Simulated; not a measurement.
# A thicker film of SrZrO3 (001), ZrO2 faces from two thinner ones

In a field along its normal an insulating film takes a dipole p. Written as a length, p/(ε₀AE), it should grow by 1 − 1/ε for each ångström added.

How it was computed: unnamed code, plane waves with PAW datasets (the program's set soft_2), PBEsol; perovskite films relaxed at a bulk in-plane lattice constant near the measured one, then held in weak fields of both signs with a dipole correction (A is the cell's area, E the outer field).

```
    run  distance between the outer atoms (Å)  p/(ε₀AE) (Å)
2 units                                 8.062         8.708
3 units                                12.204        11.961
5 units                                20.490             ?
```

**Question.** What value belongs in the row marked “?”, and how far can the other rows tell?

Two rows fix a line: slope = (11.961 − 8.708) / (12.204 − 8.062) = 0.7854, intercept 2.3760. That slope means ε = 1/(1 − 0.7854) = 4.66. At 20.490 it gives 0.7854 × 20.490 + 2.3760 = 18.469 Å, beyond the rows fitted. Rounding of the rows alone allows about ±0.004 Å there; two rows can't show whether the line holds.

The run itself gives 18.456 Å: a miss of −0.013 Å, or 0.1 % of the value. The length is met to within 1 %, though ε is more sensitive than the length: the two thickest films give ε = 4.63.

Caveats: This is the electronic response alone. A unit is one step of the cut along the normal (a plane, a pair of planes or a cell), and the layers relax along it, away from their bulk spacing where the functional's lattice constant differs from the one held.

Wall times in the study that this comes from, which may hold more runs than are used here (PBEsol, k-mesh 6×6×1, cutoff 420 eV), all on 4 threads of Arm Neoverse V1, shared host:

| run | formula | atoms | runs | wall time |
| --- | --- | --- | --- | --- |
| relaxation of atoms | Sr2Zr3O8 | 13 | 3 | 49 to 69 s each |
| SCF | Sr2Zr3O8 | 13 | 2 | 15 s each |
| relaxation of atoms | Sr3Zr4O11 | 18 | 1 | 2.1 min |
| SCF | Sr3Zr4O11 | 18 | 2 | 27 to 28 s each |
| relaxation of atoms and DOS | Sr5Zr6O17 | 28 | 1 | 5.2 min |
| SCF | Sr5Zr6O17 | 28 | 2 | 69 s each |
| relaxation of atoms | Sr5Zr6O17 | 28 | 2 | 3.7 to 4.4 min each |

[Logs are printed without paths, hosts, clocks, repeated set-up lines and the standing remarks that a program may print on its own settings, such as how far it seeks lower states.]
